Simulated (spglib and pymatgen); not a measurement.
```cif
data_Ni4O16Rh8
_chemical_formula_sum 'Ni4 Rh8 O16'
_space_group_name_H-M_alt 'I41/amd :1'
_space_group_IT_number 141
_space_group_name_Hall 'I 4bw 2bw -1bw'
_cell_length_a 5.96789
_cell_length_b 5.96789
_cell_length_c 8.94540
_cell_angle_alpha 90.000
_cell_angle_beta 90.000
_cell_angle_gamma 90.000
loop_
_atom_site_label
_atom_site_type_symbol
_atom_site_symmetry_multiplicity
_atom_site_Wyckoff_symbol
_atom_site_fract_x
_atom_site_fract_y
_atom_site_fract_z
_atom_site_occupancy
Ni1 Ni 4 b 0.00000 0.00000 0.50000 1
Rh1 Rh 8 c 0.00000 0.25000 0.12500 1
O1 O 16 h 0.24021 0.00000 0.10637 1
```

**Question.** List the strongest reflections for Cu Kα radiation (λ = 1.54184 Å).

**Answer.** Simulated powder pattern, Cu Kα, λ = 1.54184 Å (kinematic, ideal powder, no thermal factors, no anomalous dispersion; the 30 strongest lines at most, above 1 %, up to 2θ = 90°):

| 2θ (°) | I/Imax (%) | hkl |
|---|---|---|
| 17.87 | 51 | (101) |
| 29.09 | 15 | (112) |
| 29.95 | 6.9 | (200) |
| 33.60 | 48 | (103) |
| 35.09 | 100 | (211) |
| 36.19 | 43 | (202) |
| 40.33 | 15 | (004) |
| 42.86 | 26 | (220) |
| 45.62 | 4.5 | (213) |
| 46.78 | 3.1 | (301) |
| 51.04 | 2.9 | (204) |
| 52.64 | 5.2 | (312) |
| 53.47 | 17 | (105) |
| 55.53 | 10 | (303) |
| 56.54 | 26 | (321) |
| 60.31 | 43 | (224) |
| 62.22 | 20 | (400) |
| 62.50 | 4.0 | (215) |
| 65.30 | 2.7 | (411) |
| 70.62 | 7.6 | (206) |
| 70.84 | 6.5 | (305) |
| 72.61 | 9.6 | (413) |
| 74.15 | 12 | (422) |
| 76.80 | 7.3 | (404) |
| 78.77 | 2.3 | (325) |
| 83.96 | 5.6 | (217) |
| 86.49 | 7.9 | (415) |
| 87.17 | 3.3 | (008) |
| 88.17 | 8.6 | (433)+(503) |
| 89.01 | 6.0 | (521) |

Coordinates from mp-636519 of the Materials Project (computed, not measured). By spglib and pymatgen, symprec 0.01 Å.
